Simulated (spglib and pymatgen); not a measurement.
```cif
data_Se12Ti24
_chemical_formula_sum 'Ti24 Se12'
_space_group_name_H-M_alt 'Pnnm'
_space_group_IT_number 58
_space_group_name_Hall '-P 2 2n'
_cell_length_a 11.73952
_cell_length_b 14.50289
_cell_length_c 3.44042
_cell_angle_alpha 90.000
_cell_angle_beta 90.000
_cell_angle_gamma 90.000
loop_
_space_group_symop_operation_xyz
  'x, y, z'
  '-x, -y, -z'
  '-x, -y, z'
  'x, y, -z'
  'x+1/2, -y+1/2, -z+1/2'
  '-x+1/2, y+1/2, z+1/2'
  '-x+1/2, y+1/2, -z+1/2'
  'x+1/2, -y+1/2, z+1/2'
loop_
_atom_site_label
_atom_site_type_symbol
_atom_site_symmetry_multiplicity
_atom_site_Wyckoff_symbol
_atom_site_fract_x
_atom_site_fract_y
_atom_site_fract_z
_atom_site_occupancy
Ti1 Ti 4 g 0.14460 0.02070 0.00000 1
Ti2 Ti 4 g 0.11410 0.57410 0.00000 1
Ti3 Ti 4 g 0.58660 0.07650 0.00000 1
Ti4 Ti 4 g 0.47120 0.39140 0.00000 1
Ti5 Ti 4 g 0.18660 0.79470 0.00000 1
Ti6 Ti 4 g 0.09260 0.26180 0.00000 1
Se1 Se 4 g 0.18780 0.15020 0.50000 1
Se2 Se 4 g 0.43340 0.20580 0.00000 1
Se3 Se 4 g 0.24560 0.41380 0.00000 1
```

How many optical modes are there at Γ, of which symmetry, and which show in IR and Raman spectra?

Point group mmm, 36 atoms in the primitive cell, 108 modes. Γ = 18Ag + 18B1g + 9B2g + 9B3g + 9Au + 9B1u + 18B2u + 18B3u. Acoustic: B1u + B2u + B3u. IR active: 8B1u + 17B2u + 17B3u. Raman active: 18Ag + 18B1g + 9B2g + 9B3g. Silent: 9Au. (Labels as in phonopy's character tables, standard setting.)

Structure: Materials Project mp-620032, relaxed with DFT. By spglib and pymatgen, symprec 0.01 Å.
